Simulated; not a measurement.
Consider the energy of configuration A over configuration B. The value is E(A) − E(B).

Cell A: a sheet of composition Hf2N built on HfN (rock salt, Fm-3m) (111), with 2 atoms on that crystal's sites, 3 atoms, hexagonal cell of 3.22 Å (9.0 Å²), symmetry P-6m2 within 0.02 Å, 2.9 Å thick under 16 Å of vacuum, in-plane vectors held at the crystal's; planes from bottom to top: Hf | N | Hf; partly filled levels (a metallic host or states in the gap) with PBE; spin state with PBE: no moments, k-point mesh 11×11×1.
```yaml
crystal:
  lattice:
    - [3.21593, 0.00000, 0.00000]
    - [-1.60796, 2.78507, 0.00000]
    - [0.00000, 0.00000, 18.62579]
  atoms:
    - { symbol: Hf, position: [0.33333, 0.66667, 0.57662] }
    - { symbol: N, position: [0.00000, 0.00000, 0.50000] }
    - { symbol: Hf, position: [0.33333, 0.66667, 0.42338] }
```

Cell B: a sheet of composition Hf2N laid out as a (111) plane of HfN (rock salt, Fm-3m), 3 atoms, hexagonal cell of 3.22 Å (9.0 Å²), symmetry P-3m1 within 0.02 Å, 2.5 Å thick under 16 Å of vacuum, in-plane vectors held at the crystal's; planes from bottom to top: Hf | N | Hf; all atoms within 0.5 Å of the crystal's sites, in a cell too small to show a reconstruction; a model cell; partly filled levels (a metallic host or states in the gap) with PBE; spin state with PBE: net moment 0.8 μB a cell, k-point mesh 11×11×1.
```
CELL_PARAMETERS angstrom
      3.21593     0.00000     0.00000
     -1.60796     2.78507     0.00000
      0.00000     0.00000    18.62579
ATOMIC_POSITIONS crystal
  Hf 0.33333 0.66667 0.56719
  N  0.00000 0.00000 0.50000
  Hf 0.66667 0.33333 0.43281
```

Computed with an electronic-structure code (plane waves, PAW), the program's default PAW set, cutoff 420 eV, 500 eV for r2SCAN. The structures are at rest with PBE, within the held lattices; other levels are single points on them. Neutral cells; Fermi-Dirac smearing of at most 0.05 eV in the solids, energies taken to zero width. The lattices are those relaxed with PBE or held as stated, so at other levels the solids can be strained, which adds to the spread. A dispersion term (D3(BJ), or D4 for r2SCAN) was computed beside these levels and is taken off wherever the name lacks it. Nuclei at rest; no vibrational terms. Spin-orbit coupling is left out. Spin states are those reached from the starting moments, not proven ground states. Cell A has symmetry P-6m2 within 0.02 Å and got no random move, so less symmetric positions, which may lie lower, weren't tried. Cell B has symmetry P-3m1 within 0.02 Å and got no random move, so less symmetric positions, which may lie lower, weren't tried.

What value does r2SCAN give?

1.27 eV for A less B, so B lies lower.

What do the other levels give, and how wide is the spread?


```json
[
 {"Functional": "PBE", "value (eV)": "1.18", "less r2SCAN": "-0.09"}
]
```

The levels shown span 0.09 eV, from PBE (1.18) to r2SCAN (1.27).

The program is a quantum-chemistry and plane-wave code.
